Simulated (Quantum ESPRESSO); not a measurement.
## Worked example: self-consistent single point of AlN (F-43m, 2 atoms in the cell) in Quantum ESPRESSO

Level of theory: PBE, SSSP 1.1.2 efficiency (PBE) pseudopotentials (plane waves; Quantum ESPRESSO).

Input:

```fortran
&CONTROL
 calculation = 'scf'
 outdir = './tmp/'
 pseudo_dir = './'
 tprnfor = .true.
 tstress = .true.
/
&SYSTEM
 ibrav = 2
 A = 4.3343560000
 nat = 2
 ntyp = 2
 ecutwfc = 45
 ecutrho = 360
 occupations = 'smearing'
 smearing = 'gauss'
 degauss = 0.000734986
/
&ELECTRONS
 conv_thr = 1e-10
/
ATOMIC_SPECIES
Al    26.9815  Al.pbe-n-kjpaw_psl.1.0.0.UPF
N     14.0070  N.pbe-n-radius_5.UPF
ATOMIC_POSITIONS {alat}
Al    0.0000000000    0.0000000000    0.0000000000
N    -0.7500000000    0.7500000000    0.7500000000
K_POINTS {automatic}
11 11 11  0 0 0
```

Output, abridged:

```
     file Al.pbe-n-kjpaw_psl.1.0.0.UPF: wavefunction(s)  3S 3P renormalized
     G-vector sticks info
     --------------------
     sticks:   dense  smooth     PW     G-vecs:    dense   smooth      PW
     Sum         847     421    139                15905     5601    1067

     bravais-lattice index     =            2
     lattice parameter (alat)  =       8.1907  a.u.
     unit-cell volume          =     137.3758 (a.u.)^3
     number of atoms/cell      =            2
     number of atomic types    =            2
     number of electrons       =         8.00
     number of Kohn-Sham states=            8
     kinetic-energy cutoff     =      45.0000  Ry
     charge density cutoff     =     360.0000  Ry
     scf convergence threshold =      1.0E-10
     mixing beta               =       0.7000
     number of iterations used =            8  plain     mixing
     Exchange-correlation= PBE
                           (   1   4   3   4   0   0   0)

     crystal axes: (cart. coord. in units of alat)
               a(1) = (  -0.500000   0.000000   0.500000 )
               a(2) = (   0.000000   0.500000   0.500000 )
               a(3) = (  -0.500000   0.500000   0.000000 )

     reciprocal axes: (cart. coord. in units 2 pi/alat)
               b(1) = ( -1.000000 -1.000000  1.000000 )
               b(2) = (  1.000000  1.000000  1.000000 )
               b(3) = ( -1.000000  1.000000 -1.000000 )

     ./Al.pbe-n-kjpaw_psl.1.0.0.UPF
     Pseudo is Projector augmented-wave + core cor, Zval =  3.0
     Shape of augmentation charge: PSQ
     Using radial grid of 1135 points,  6 beta functions with:
     Q(r) pseudized with 0 coefficients

     ./N.pbe-n-radius_5.UPF
     Pseudo is Ultrasoft + core correction, Zval =  5.0
     Using radial grid of 1085 points,  4 beta functions with:
     Q(r) pseudized with 0 coefficients

     atomic species   valence    mass     pseudopotential
     Al                3.00    26.98150     Al( 1.00)
     N                 5.00    14.00700     N ( 1.00)

     24 Sym. Ops. (no inversion) found

   Cartesian axes

     site n.     atom                  positions (alat units)
         1        Al     tau(   1) = (   0.0000000   0.0000000   0.0000000  )
         2        N      tau(   2) = (  -0.7500000   0.7500000   0.7500000  )

     number of k points=    56  Gaussian smearing, width (Ry)=  0.0007
                       cart. coord. in units 2pi/alat
        k(    1) = (   0.0000000   0.0000000   0.0000000), wk =   0.0015026
        k(    2) = (  -0.0909091   0.0909091  -0.0909091), wk =   0.0120210
        k(    3) = (  -0.1818182   0.1818182  -0.1818182), wk =   0.0120210
   [... 53 lines left out ...]

     Dense  grid:    15905 G-vectors     FFT dimensions: (  36,  36,  36)

     Smooth grid:     5601 G-vectors     FFT dimensions: (  25,  25,  25)

     Initial potential from superposition of free atoms

     starting charge       7.9977, renormalised to       8.0000

     Self-consistent Calculation

     iteration #  1     ecut=    45.00 Ry     beta= 0.70
     Davidson diagonalization with overlap
     ethr =  1.00E-02,  avg # of iterations =  4.6

     total energy              =     -59.63941957 Ry
     estimated scf accuracy    <       0.60417453 Ry

     iteration #  2     ecut=    45.00 Ry     beta= 0.70
     Davidson diagonalization with overlap
     ethr =  7.55E-03,  avg # of iterations =  2.0

     total energy              =     -59.82508555 Ry
     estimated scf accuracy    <       0.39107794 Ry

     iteration #  3     ecut=    45.00 Ry     beta= 0.70
     Davidson diagonalization with overlap
     ethr =  4.89E-03,  avg # of iterations =  1.1

     total energy              =     -59.88813426 Ry
     estimated scf accuracy    <       0.00376380 Ry

   [... 9 blocks of this kind left out ...]

     iteration # 13     ecut=    45.00 Ry     beta= 0.70
     Davidson diagonalization with overlap
     ethr =  1.10E-11,  avg # of iterations =  1.0

     total energy              =     -59.89136466 Ry
     estimated scf accuracy    <          4.7E-10 Ry

     iteration # 14     ecut=    45.00 Ry     beta= 0.70
     Davidson diagonalization with overlap
     ethr =  5.91E-12,  avg # of iterations =  1.1

     End of self-consistent calculation

          k = 0.0000 0.0000 0.0000 (   725 PWs)   bands (ev):

    -7.9408   7.1761   7.1761   7.1761  11.5872  19.9771  19.9771  19.9771

          k =-0.0909 0.0909-0.0909 (   706 PWs)   bands (ev):

    -7.8162   6.4890   7.1330   7.1330  12.1444  19.6490  20.0957  20.0957

   [... 54 blocks of this kind left out ...]

     the Fermi energy is     7.5846 ev

!    total energy              =     -59.89136466 Ry
     estimated scf accuracy    <          3.0E-11 Ry
     smearing contrib. (-TS)   =      -0.00000000 Ry
     internal energy E=F+TS    =     -59.89136466 Ry

     The total energy is F=E-TS. E is the sum of the following terms:
     one-electron contribution =      -0.54400986 Ry
     hartree contribution      =       5.61232910 Ry
     xc contribution           =      -8.29753066 Ry
     ewald contribution        =     -21.96910938 Ry
     one-center paw contrib.   =     -34.69304386 Ry

     convergence has been achieved in  14 iterations

     Forces acting on atoms (cartesian axes, Ry/au):

     atom    1 type  1   force =     0.00000000    0.00000000    0.00000000
     atom    2 type  2   force =    -0.00000000    0.00000000   -0.00000000

     Total force =     0.000000     Total SCF correction =     0.000000

          total   stress  (Ry/bohr**3)                   (kbar)     P=      103.53
   0.00070376   0.00000000  -0.00000000          103.53        0.00       -0.00
   0.00000000   0.00070376   0.00000000            0.00      103.53        0.00
   0.00000000   0.00000000   0.00070376            0.00        0.00      103.53

   JOB DONE.
```

The run converged in 14 iterations.

The starting cell comes from a database of computed structures (which also holds hypothetical and non-ambient phases and stackings), without a prior relaxation at this level. Its lattice was rescaled by a random factor within 2.5 % of one. With a pressure of about 10 GPa the cell is away from its equilibrium volume at this level.
